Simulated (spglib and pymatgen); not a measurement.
Simulated powder pattern, Co Kα, λ = 1.79026 Å (kinematic, ideal powder, no thermal factors, no anomalous dispersion; the 14 strongest lines at most, above 1 %, up to 2θ = 90°):

```
2θ (°)  I/Imax (%)
------  ----------
16.04           34
19.18           61
19.59           28
27.37           41
28.61          100
28.92           71
31.45           59
31.88           77
32.42           62
32.44           81
33.29           98
34.03           99
40.08           39
49.50           28
```

Q: Which structure gives this pattern?
A. CsCl, Pm-3m (No. 221), a = b = c = 4.1437 Å, α = β = γ = 90.00°
B. CsI, Pm-3m (No. 221), a = b = c = 4.6652 Å, α = β = γ = 90.00°
C. Cs3Bi2, C2/c (No. 15), a = 10.1223 Å, b = 10.5238 Å, c = 10.3269 Å, α = γ = 90.00°, β = 104.63°
D. CsCl, Fm-3m (No. 225), a = b = c = 7.0131 Å, α = β = γ = 90.00°

A: C, Cs3Bi2, C2/c (No. 15), a = 10.1223 Å, b = 10.5238 Å, c = 10.3269 Å, α = γ = 90.00°, β = 104.63°

Other candidates: CsI, DFT-relaxed, Materials Project mp-1056920; CsCl, DFT-relaxed, Materials Project mp-573697; CsCl, DFT-relaxed, Materials Project mp-22865.

The structure is the DFT-relaxed one (GGA, GGA+U or r2SCAN) of Materials Project entry mp-574498. By spglib and pymatgen, symprec 0.01 Å.
